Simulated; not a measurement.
# Zr2C(OH)2 MXene monolayer in a perpendicular field

Wanted: the out-of-plane response of the Zr2C(OH)2 MXene monolayer. A positive field points along +c.

Calculated with an electronic-structure code; plane-wave DFT, PBE-D3(BJ), built-in PAW (set soft_1); PAW set soft_1, in the first sound run; inputs show where later runs differ.

Report form: the programs' logs are mostly left out.

## (1) Starting point

The cell holds 7 atoms: 2 H, 2 O, 2 Zr and 1 C. Cell: a = 3.289 Å, b = 3.289 Å, c = 44.813 Å, α = 90.0°, β = 90.0°, γ = 120.0°. Vacuum lies along c.

## (2) Relaxing the slab

The starting cell is a guess, so the in-plane lattice and the atoms are relaxed first, with the slab cut off from its images along the normal.

input.yaml reads:

```yaml
crystal:
  lattice:
    - [3.289, 0.0, 0.0]
    - [-1.6445, 2.848357553, 0.0]
    - [0.0, 0.0, 44.8129467943]
  atoms:
    - { symbol: H, position: [0.3333333333, 0.6666666667, 0.4228688662] }
    - { symbol: O, position: [0.3333333333, 0.6666666667, 0.4447375463] }
    - { symbol: Zr, position: [0.6666666667, 0.3333333333, 0.4710406955] }
    - { symbol: C, position: [0.0, 0.0, 0.5] }
    - { symbol: Zr, position: [0.3333333333, 0.6666666667, 0.5289593045] }
    - { symbol: O, position: [0.6666666667, 0.3333333333, 0.5552624537] }
    - { symbol: H, position: [0.6666666667, 0.3333333333, 0.5771311338] }
  periodic: [true, true, false]
kpoints:
  mp_grid: { grid: [12, 12, 1] }
hamiltonian:
  xc: pbe
  dispersion: d3bj
  pseudopotentials: { kind: paw, paw: { folder: soft_1 } }
scf:
  occupations: { method: fermi_dirac, width: 0.05 }
  convergence: { dr2_threshold: 1.0e-09 }
relax:
  f_tol: 0.004
  max_steps: 90
  cell: {}
output:
  write_potential: true
  write_density: true
  volumetric_format: npy
```

Started as:

```sh
dft run input.yaml --threads 4 --pin off --max-ram 6144MiB --backend cpu --events-out ev --progress --plain --runs-dir out
```

Run time: 34 s. Hardware: 4 threads of Arm Neoverse V2, shared host; peak memory 0.91 GiB.

Relaxation path:

```
step  energy less that of the first step (eV)  largest force component (eV/Å)  volume (Å³)
   1                                   0.0000                          2.6886       419.82
   2                                  -0.2549                          1.7907       417.91
   3                                  -0.3580                          0.1581       414.46
   4                                  -0.3667                          0.1305       419.86
   5                                  -0.3675                          0.0547       420.10
   6                                  -0.3673                          0.0029       420.77
   7                                  -0.3674                          0.0014       420.46
  8*                                  -0.3677                          0.0014       420.46
```

Relaxation steps marked * repeat the geometry before them on a plane-wave basis chosen anew for their cell, so energy and pressure can jump there.

The run keeps the 12 symmetry operations that it works with, so distortions that break them were not tested.

```
cell as run  before  after  change
      a (Å)   3.289  3.292  +0.1 %
      b (Å)   3.289  3.292  +0.1 %
```

The atoms that moved most (Å, along periodic axes as changes of fractional coordinates times the final cell, across vacuum about the mean position):

```
atom     dx     dy      dz  length
  O2  0.000  0.000  -0.126   0.126
  O6  0.000  0.000   0.126   0.126
  H1  0.000  0.000  -0.120   0.120
  H7  0.000  0.000   0.120   0.120
 Zr5  0.000  0.000  -0.057   0.057
 Zr3  0.000  0.000   0.057   0.057
```

The relaxed structure:

```cif
data_structure
_symmetry_space_group_name_H-M 'P 1'
_symmetry_Int_Tables_number 1
_cell_length_a 3.2915
_cell_length_b 3.2915
_cell_length_c 44.8129
_cell_angle_alpha 90.000
_cell_angle_beta 90.000
_cell_angle_gamma 120.000
_cell_volume 420.46
loop_
_atom_site_label
_atom_site_type_symbol
_atom_site_fract_x
_atom_site_fract_y
_atom_site_fract_z
_atom_site_occupancy
H1 H 0.33333 0.66667 0.42020 1
O2 O 0.33333 0.66667 0.44191 1
Zr3 Zr 0.66667 0.33333 0.47230 1
C4 C 0.00000 0.00000 0.50000 1
Zr5 Zr 0.33333 0.66667 0.52770 1
O6 O 0.66667 0.33333 0.55809 1
H7 H 0.66667 0.33333 0.57980 1
```

This step gave:

| Item | Value |
| --- | --- |
| energy at zero smearing | -9791.5276 eV |

The lattice constant a goes from 3.289 to 3.292 Å.

## (3) Atoms held, field 0

A sawtooth potential applies the field, turning back in the middle of the vacuum. With the dipole correction the typed value is the field outside the slab. The induced dipole is small, so the SCF threshold is tight.

The cell differs from the one that the last finished run ended in (c 44.813 → 25.152 Å).

input.yaml reads:

```yaml
crystal:
  lattice:
    - [3.2915179069, 0.0, 0.0]
    - [-1.6457589534, 2.8505381244, 0.0]
    - [0.0, 0.0, 25.1522506998]
  atoms:
    - { symbol: H, position: [0.3333333333, 0.6666666667, 0.3578208609] }
    - { symbol: O, position: [0.3333333333, 0.6666666667, 0.3965114925] }
    - { symbol: Zr, position: [0.6666666667, 0.3333333333, 0.4506539504] }
    - { symbol: C, position: [0.0, 0.0, 0.5] }
    - { symbol: Zr, position: [0.3333333333, 0.6666666667, 0.5493460496] }
    - { symbol: O, position: [0.6666666667, 0.3333333333, 0.6034885075] }
    - { symbol: H, position: [0.6666666667, 0.3333333333, 0.6421791391] }
kpoints:
  mp_grid: { grid: [18, 18, 1] }
  band_path:
    path: [[0, 0, 0], [0.5, 0, 0], [0.33333333, 0.33333333, 0], [0, 0, 0]]
    npoints: 16
hamiltonian:
  xc: pbe
  dispersion: d3bj
  pseudopotentials: { kind: paw, paw: { folder: soft_1 } }
scf:
  occupations: { method: fermi_dirac, width: 0.05 }
  convergence: { dr2_threshold: 1.0e-10 }
efield:
  axis: 3
  dipole_correction: true
  ramp_position: 0.97
  ramp_width: 0.06
  amplitude: 0
output:
  dos: { projected: true, e_range: [-6, 5] }
  bader: true
  write_potential: true
  write_density: true
  volumetric_format: npy
  elf: true
```

Elapsed: 37 s, on 4 threads; peak memory 0.65 GiB; 2.4 min of CPU time.

This step gave:

* energy at zero smearing: -9791.5507 eV
* work function, upper face: 2.064 eV
* dipole along the normal: -5.01e-6 e·Å

Running mean over a fixed 2.7 Å (it still follows the layers) of the planar mean; the ramp of the sawtooth is left out. Electron's electrostatic potential energy less the Fermi level against z:

```
z (Å)  electron's electrostatic potential energy less the Fermi level (eV)
  3.5                                                                 2.06
  4.0                                                                 2.05
  4.5                                                                 2.04
  5.0                                                                 2.03
  5.5                                                                 2.00
  6.0                                                                 1.94
  6.5                                                                 1.84
  7.0                                                                 1.67
  7.5                                                                 1.32
  8.0                                                                0.782
  8.5                                                              -0.0822
  9.0                                                                -1.51
  9.5                                                                -3.35
 10.0                                                                -6.36
 10.5                                                                -9.06
 11.0                                                                -10.5
 11.5                                                                -11.1
 12.0                                                                -11.5
 12.5                                                                -11.9
 13.0                                                                -11.7
 13.5                                                                -11.2
 14.0                                                                -10.8
 14.5                                                                -9.65
 15.0                                                                -7.29
 15.5                                                                -4.18
 16.0                                                                -1.99
 16.5                                                               -0.491
 17.0                                                                0.606
 17.5                                                                 1.15
 18.0                                                                 1.60
 18.5                                                                 1.80
 19.0                                                                 1.91
 19.5                                                                 1.98
 20.0                                                                 2.02
 20.5                                                                 2.04
 21.0                                                                 2.05
 21.5                                                                 2.06
 22.0                                                                 2.06
```

The density of states has structure finer than the step of the table below, so its rows give means over 0.2 eV, whole bins alone (the curve runs from -6 to 1.99 eV). Peaks (eV: height): -5.59: 20.2, -4.10: 20.6, -3.33: 15.7, 0.31: 4.36.

Table of density of states by energy, zero at the Fermi level; means over each step:

```
energy (eV)  density of states (states/eV a cell)
       -5.8                                  4.91
       -5.6                                  12.1
       -5.4                                  2.71
       -5.2                                     0
       -5.0                                     0
       -4.8                                     0
       -4.6                                0.0749
       -4.4                                 0.358
       -4.2                                  4.22
       -4.0                                  6.04
       -3.8                                  2.57
       -3.6                                  3.86
       -3.4                                  6.40
       -3.2                                  2.02
       -3.0                                  3.10
       -2.8                                  1.56
       -2.6                               0.00182
       -2.4                                     0
       -2.2                                 0.203
       -2.0                                 0.608
       -1.8                                 0.668
       -1.6                                 0.753
       -1.4                                 0.813
       -1.2                                 0.882
       -1.0                                 0.974
       -0.8                                  1.10
       -0.6                                  1.40
       -0.4                                 0.889
       -0.2                                 0.953
        0.0                                  1.55
        0.2                                  2.56
        0.4                                  2.71
        0.6                                  2.13
        0.8                                  2.00
        1.0                                  2.07
        1.2                                  2.02
        1.4                                  1.95
        1.6                                  2.08
        1.8                                  2.88
```

Projected DOS per atom over height of the atomic layer and energy from the Fermi level. Layers: H O Zr C Zr O H from below.

Values in states/eV, 22 rows by 7 columns, each cell a mean:
```
0.17 0.10 0.70 0.07 0.70 0.10 0.17
0.15 0.09 0.51 0.05 0.51 0.09 0.15
0.15 0.09 0.55 0.07 0.55 0.09 0.15
0.15 0.09 0.55 0.06 0.55 0.09 0.15
0.16 0.10 0.78 0.07 0.78 0.10 0.16
0.15 0.07 0.45 0.05 0.45 0.07 0.15
0.02 0.03 0.35 0.07 0.35 0.03 0.02
0.02 0.04 0.50 0.11 0.50 0.04 0.02
0.01 0.03 0.38 0.08 0.38 0.03 0.01
0.01 0.03 0.33 0.07 0.33 0.03 0.01
0.00 0.02 0.28 0.05 0.28 0.02 0.00
0.00 0.01 0.12 0.01 0.12 0.01 0.00
0.00 0.01 0.01 0.03 0.01 0.01 0.00
0.00 0.14 0.46 1.24 0.46 0.14 0.00
0.00 0.10 0.94 2.40 0.94 0.10 0.00
0.00 0.11 0.79 1.75 0.79 0.11 0.00
0.01 0.39 0.96 2.39 0.96 0.39 0.01
0.01 0.06 0.11 0.26 0.11 0.06 0.01
0.00 0.00 0.00 0.01 0.00 0.00 0.00
0.00 0.00 0.00 0.00 0.00 0.00 0.00
0.00 2.96 0.42 0.15 0.42 2.96 0.00
0.00 2.51 0.38 0.18 0.38 2.51 0.00
```
Columns: height of the atomic layer (Å) from 9 to 16.2 (not evenly spaced); rows upwards: energy from the Fermi level (eV) from -5.96 to 1.96.

Electronic bands along the path, in eV, zero at the Fermi level:

```
  point  band 18  band 19  band 20  band 21  band 22  band 23  band 24  band 25
      Γ    -4.58    -2.72    -2.72    -0.21    -0.07     0.23     0.28     0.28
halfway    -3.97    -3.79    -2.91    -1.25     0.70     0.80     1.41     1.53
      M    -4.15    -3.32    -2.80    -2.23     2.11     3.08     3.27     3.33
halfway    -4.07    -3.59    -3.32    -0.98     1.97     2.36     2.51     3.27
      K    -3.95    -3.95    -3.31     0.79     1.19     1.19     2.93     2.93
halfway    -3.99    -3.66    -3.34    -0.56     0.02     1.14     1.29     2.13
      Γ    -4.58    -2.72    -2.72    -0.21    -0.07     0.23     0.28     0.28
```

ELF in the ca plane at fractional y = 0.333, with atoms of Zr and O and H within 0.2 Å of it. It is the smooth field of the valence electrons, not physical close to the nuclei.

Ten even steps from '0' (0.01) to '9' (0.97), each cell a mean:
```
00011222100000012113653233210267644210001222
00011222100000000037777323211587778730001222
00011222110000000057437412311674599951001222
00011222100000000047557413311576689841001222
00011222100000001125775223210378766420001222
00011222100000123311332344211135532100001222
00011232100001235641124664233101100000001222
00011232100001235641125764233200000000011322
00011232100000124520112554222113310000001222
```
Columns run along c (16.0 Å, from fractional 0.16 to 0.79 of the cell), rows up along a (3.3 Å). Atoms in or near the plane, at fractional coordinates: Zr at (0.45, 0.67), O at (0.60, 0.67), H at (0.64, 0.67).

Valence density in the ca plane at fractional y = 0.333, with atoms of Zr and O and H within 0.2 Å of it. It is the smooth field of the valence electrons, not physical close to the nuclei.

Ten steps, logarithmic in the rise over the least value, from '0' (0.0 e/Å³) to '9' (7.2 e/Å³), each cell a mean:
```
00000000000000011235665333332345432100000000
00000000000000001247887532222478754200000000
00000000000000001258888532222589976310000000
00000000000000001257887532222589865310000000
00000000000000011236776433222356643100000000
00000000000000012233444333333333321000000000
00000000000000123332233444444321100000000000
00000000000000123332223444454321100000000000
00000000000000112332333344444322210000000000
```
Columns run along c (16.0 Å, from fractional 0.16 to 0.79 of the cell), rows up along a (3.3 Å). Atoms in or near the plane, at fractional coordinates: Zr at (0.45, 0.67), O at (0.60, 0.67), H at (0.64, 0.67).

Electrostatic potential energy in the ca plane at fractional y = 0.333, with atoms of Zr and O and H within 0.2 Å of it. With pseudopotentials it is smooth inside the atoms' cores, unlike the true potential.

Ten even steps from '0' (-44 eV) to '9' (5 eV), each cell a mean:
```
99999999999999999999986324799988898899999999
99999999999999999999972000489999963366899999
99999999999999999999860000279999930011589999
99999999999999999999861000389999941134699999
99999999999999999999984102689998886688999999
99999999999999999999998667899877899999999999
99999999999999999999999889998766789999999999
99999999999999999999999999998765689999999999
99999999999999999999998888999877789999999999
```
Columns run along c (16.0 Å, from fractional 0.11 to 0.74 of the cell; values clipped at the 3rd and 97th percentile), rows up along a (3.3 Å). Atoms in or near the plane, at fractional coordinates: Zr at (0.45, 0.67), O at (0.60, 0.67), H at (0.64, 0.67).

The work function of the upper face is 2.06 eV.

## (4) Single point, field 0.05 V/Å

input.yaml, as its differences from that of step 3:

```diff
@@ -30,6 +30,4 @@
   ramp_width: 0.06
-  amplitude: 0
+  amplitude: 0.05
 output:
-  dos: { projected: true, e_range: [-6, 5] }
-  bader: true
   write_potential: true
@@ -37,2 +35 @@
   volumetric_format: npy
-  elf: true
```

Wall time 17 s (4 threads); peak memory 0.61 GiB.

The dipole is 0.0354 e·Å.

## (5) Atoms held, field -0.05 V/Å

input.yaml, as its differences from that of step 4:

```diff
@@ -30,3 +30,3 @@
   ramp_width: 0.06
-  amplitude: 0.05
+  amplitude: -0.05
 output:
```

Run time: 18 s. Hardware: 4 threads; peak memory 0.62 GiB.

The dipole is -0.0354 e·Å.

## (6) Single point, field 0.1 V/Å

input.yaml, as its differences from that of step 5:

```diff
@@ -28,5 +28,5 @@
   dipole_correction: true
-  ramp_position: 0.97
-  ramp_width: 0.06
-  amplitude: -0.05
+  ramp_position: 0.9209
+  ramp_width: 0.1582
+  amplitude: 0.1
 output:
```

Elapsed: 18 s, on 4 threads; peak memory 0.62 GiB.

The dipole is 0.0708 e·Å.

## (7) Single point, field 0.2 V/Å

input.yaml, as its differences from that of step 6:

```diff
@@ -30,3 +30,3 @@
   ramp_width: 0.1582
-  amplitude: 0.1
+  amplitude: 0.2
 output:
```

Elapsed: 20 s, on 4 threads; peak memory 0.62 GiB.

The dipole is 0.142 e·Å.

## (8) Atoms held, field 0.3 V/Å

input.yaml, as its differences from that of step 7:

```diff
@@ -28,6 +28,8 @@
   dipole_correction: true
-  ramp_position: 0.9209
-  ramp_width: 0.1582
-  amplitude: 0.2
+  ramp_position: 0.918
+  ramp_width: 0.1639
+  amplitude: 0.3
 output:
+  dos: { projected: true, e_range: [-6, 5] }
+  bader: true
   write_potential: true
@@ -35 +37,2 @@
   volumetric_format: npy
+  elf: true
```

Run time: 38 s. Hardware: 4 threads; peak memory 0.63 GiB.

The dipole is 0.213 e·Å.

## (9) Response, atoms held

This step: plane-wave DFT, PBE-D3(BJ), built-in PAW (set soft_1); response to a field along the normal, atoms held; PAW set soft_1.

The dipoles give the slope, and the difference of two potentials shows where the field is screened.

This step gave:

| Property | Result |
| --- | --- |
| equivalent conductor thickness p/(ε₀AE) | 13.65 Å |
| distance between the outer atoms | 7.152 Å |

Dipole of the cell against applied field:

```
applied field (V/Å)  dipole of the cell (e·Å)
             -0.050                   -0.0354
              0.000                   -5.0e-6
              0.050                    0.0354
              0.100                    0.0708
              0.200                     0.142
              0.300                     0.213
```

Local field over the applied field, running mean. From the potentials at -0.05 and 0.05 V/Å; running mean over 2.5 Å. Table of local field over applied field by z:

```
z (Å)  local field over applied field
    5                           0.846
    6                           0.640
    7                           0.309
    8                         -0.0243
    9                          -0.174
   10                          -0.156
   11                         -0.0837
   12                         -0.0308
   13                         -0.0234
   14                         -0.0736
   15                          -0.144
   16                          -0.179
   17                         -0.0596
   18                           0.253
   19                           0.597
   20                           0.823
   21                           0.933
```

(Continued in part 2 of 2.)

[Logs are printed without paths, hosts, clocks, repeated set-up lines and the standing remarks that a program may print on its own settings, such as how far it seeks lower states.]

[Hosts, paths, dates, database ids (printed as entryN), source tags and the programs' standing remarks are cut or masked in the printed files.]

[Maps of the electrostatic potential energy from the program leave out the sawtooth potential of an applied field or a dipole correction, so their vacuum need not be flat; planar profiles and work functions include it.]

[The density of states shown here was stored with 400 of the rows of the run's finer table, so its peaks can read low, often by over a quarter, or be missed, and its means over a window can be off by a tenth or more.]
